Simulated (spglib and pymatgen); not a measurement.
This cell was written in a non-standard basis with a shifted origin.

```
CELL_PARAMETERS angstrom
      5.11100   -11.26574     5.72735
      8.36702    -9.02883    -0.36650
      4.16943     4.38454    12.49195
ATOMIC_POSITIONS crystal
  Al 0.07241 0.65063 0.37329
  Al 0.91421 0.39183 0.87329
  Al 0.27621 0.97363 0.37329
  Al 0.11801 0.71483 0.87329
  I  0.89901 0.32523 0.54959
  I  0.42451 0.33993 0.37329
  I  0.14361 0.47653 0.19499
  I  0.29141 0.04023 0.69699
  I  0.76591 0.02553 0.87329
  I  0.50751 0.59803 0.37329
  I  0.93881 0.39283 0.04959
  I  0.78701 0.83313 0.55159
  I  0.24071 0.40343 0.87329
  I  0.04681 0.88893 0.05159
  I  0.45701 0.98193 0.37329
  I  0.94971 0.96203 0.37329
  I  0.40341 0.53233 0.69499
  I  0.73341 0.38353 0.87329
  I  0.68291 0.76743 0.87329
  I  0.25161 0.97263 0.19699
  In 0.70881 0.86353 0.10399
  In 0.17021 0.40213 0.64259
  In 0.02021 0.96333 0.60399
  In 0.48161 0.50193 0.14259
```

**Question.** Find the space group, the conventional cell and the occupied Wyckoff positions.

**Answer.** Monoclinic, point group 2/m, Pearson symbol mP24; the primitive cell holds 24 atoms. Sites, in one of the equivalent choices of origin:

Space group P2₁/m (No. 11); a = 7.262 Å, b = 11.829 Å, c = 12.315 Å, α = 90.00°, β = 95.96°, γ = 90.00°

| atom | site | symmetry | x | y | z |
|---|---|---|---|---|---|
| Al | 2e | m | 0.2272 | 0.2500 | 0.4451 |
| Al | 2e | m | 0.5690 | 0.7500 | 0.0281 |
| In | 4f | 1 | 0.4057 | 0.0193 | 0.7056 |
| I | 2e | m | 0.1045 | 0.2500 | 0.6338 |
| I | 4f | 1 | 0.2301 | 0.0737 | 0.9463 |
| I | 2e | m | 0.5793 | 0.2500 | 0.4865 |
| I | 4f | 1 | 0.1201 | 0.0717 | 0.3422 |
| I | 2e | m | 0.6118 | 0.2500 | 0.1610 |
| I | 2e | m | 0.3377 | 0.7500 | 0.1724 |

The structure is the DFT-relaxed one (GGA, GGA+U or r2SCAN) of Materials Project entry mp-571260. Analysis: spglib and pymatgen, 0.01 Å.
